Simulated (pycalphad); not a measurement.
CALPHAD calculation (pycalphad, COST 507 light-alloy database (1999)), 1 atm. The database dates from 1999; later assessments differ in places, in temperatures and in the compounds included. Kinetics are ignored, which matters at the lower temperatures.

Zr-11.67Sn (wt.%): equilibrium cooling sequence

```
T (°C)  phases above  phases below
------  ------------  ------------
1685.6        liquid  bcc + liquid
1655.7  bcc + liquid           bcc
1264.3           bcc   bcc + SNZR4
980.8    bcc + SNZR4   hcp + SNZR4
```

Changes were sought between steps of 40 K, so a narrower field can be missed.

Database names, with the compositions (at.%) that they take in these runs: SNZR4: Zr 80 Sn 20.
